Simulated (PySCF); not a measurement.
Gas-phase reaction: 2 C₄H₁₀ (isobutane) + 3 O = 3 CH₃OCH₃ + C₂H₂ (acetylene)

Computed with PySCF and rigid-rotor harmonic-oscillator thermochemistry at 1 bar. Table values come from the NASA 1993 polynomials. † marks an energy on the PBE0/def2-TZVP geometry and frequencies. Open shells (unrestricted): O (multiplicity 3, electronic degeneracy 9); the rest are closed-shell singlets. Spin-orbit splitting is ignored; it lowers the true energy and changes the entropy of O. The harmonic model lacks anharmonicity and excited electronic states, which grow with temperature; levels with a mode under 35 cm⁻¹ are left out. Internal rotation in C₄H₁₀ (isobutane), CH₃OCH₃ is treated as a harmonic vibration of one conformer, which makes the entropy rough.

ΔH° and ΔS° at 298 K: table -802 kJ, -71 J/K; HF/def2-TZVP† -210 kJ, -78 J/K; M06-2X/def2-TZVP† -829 kJ, -78 J/K; PBE/def2-TZVP† -891 kJ, -78 J/K.

Task: With the heat capacities included, give log10 K at 800, 1400, 1600, 2000, 2500 K for each.

Result: 
| T (K) | table | HF/def2-TZVP† | M06-2X/def2-TZVP† | PBE/def2-TZVP† |
|---|---|---|---|---|
| 800 | 48.2 | 9.2 | 49.7 | 53.7 |
| 1400 | 25.2 | 2.9 | 26.0 | 28.3 |
| 1600 | 21.3 | 1.8 | 22.0 | 24.0 |
| 2000 | 15.8 | 0.2 | 16.4 | 18.0 |
| 2500 | 11.3 | -1.1 | 11.8 | 13.1 |
Ten kJ in ΔG° is worth 0.65 decades in K at 800 K and 0.21 at 2500 K. Holding ΔH° and ΔS° at their 298 K values would give 13.0 (table), 0.3 (HF/def2-TZVP†), 13.2 (M06-2X/def2-TZVP†) at 2500 K.
